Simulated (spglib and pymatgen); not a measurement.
Here is the system:

```cif
data_Fe4Si6Zr6
_chemical_formula_sum 'Zr6 Fe4 Si6'
_space_group_name_H-M_alt 'P 1'
_space_group_IT_number 1
_cell_length_a 5.40316
_cell_length_b 5.40316
_cell_length_c 12.97724
_cell_angle_alpha 90.000
_cell_angle_beta 90.000
_cell_angle_gamma 138.119
loop_
_space_group_symop_operation_xyz
  'x, y, z'
loop_
_atom_site_label
_atom_site_type_symbol
_atom_site_fract_x
_atom_site_fract_y
_atom_site_fract_z
_atom_site_occupancy
Zr1 Zr 0.92337 0.07663 0.38627 1
Zr2 Zr 0.07663 0.92337 0.61373 1
Zr3 Zr 0.07663 0.92337 0.88627 1
Zr4 Zr 0.92337 0.07663 0.11373 1
Zr5 Zr 0.63611 0.36389 0.25000 1
Zr6 Zr 0.36389 0.63611 0.75000 1
Fe1 Fe 0.78018 0.21982 0.91921 1
Fe2 Fe 0.21982 0.78018 0.08079 1
Fe3 Fe 0.21982 0.78018 0.41921 1
Fe4 Fe 0.78018 0.21982 0.58079 1
Si1 Si 0.61391 0.38609 0.45865 1
Si2 Si 0.38609 0.61391 0.54135 1
Si3 Si 0.38609 0.61391 0.95865 1
Si4 Si 0.61391 0.38609 0.04135 1
Si5 Si 0.33334 0.66666 0.25000 1
Si6 Si 0.66666 0.33334 0.75000 1
```

**Question.** Determine the space group and list the independent atoms.

**Answer.** Orthorhombic, point group mmm, Pearson symbol oS32; the primitive cell holds 16 atoms. Sites, in one of the equivalent choices of origin:

Space group Cmcm (No. 63); a = 3.862 Å, b = 10.093 Å, c = 12.977 Å, α = 90.00°, β = 90.00°, γ = 90.00°

```tsv
atom	site	symmetry	x	y	z
Zr	8f	m..	0.0000	0.0766	0.6137
Zr	4c	m2m	0.0000	0.6361	0.2500
Fe	8f	m..	0.0000	0.2198	0.0808
Si	8f	m..	0.0000	0.6139	0.0413
Si	4c	m2m	0.0000	0.3333	0.2500
```

Structure: Materials Project mp-1105799, relaxed with DFT. By spglib and pymatgen, symprec 0.01 Å.
